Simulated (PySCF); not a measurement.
Al(F) cation (AlF), SMILES [Al][F] (connectivity only; charge and spin as stated), charge +1, multiplicity 2.

Geometry optimised at B3LYP-D3(BJ)/def2-TZVPD. The spin state was assumed, not searched.

Method: C-PCM-M06-2X/def2-TZVPD in PySCF 2.14.0.

The values are the electrostatic part of the solvation free energy, E(continuum) − E(gas) at the gas-phase geometry, in a cavity of scaled van der Waals radii (PySCF's table); cavitation and dispersion terms are not included. A continuum can't describe solvent molecules that bind to the metal.

```
solvent                ε  ΔG(elec) (kcal/mol)
-----------------  -----  -------------------
water              78.36                -83.0
dimethylsulfoxide  46.83                -82.2
benzene             2.27                    ?
```

### Question
Complete the blanks. (An estimate is asked for; the answer gives what the named calculation found.)

### Answer

- benzene, ΔG(elec) (kcal/mol): -46.6
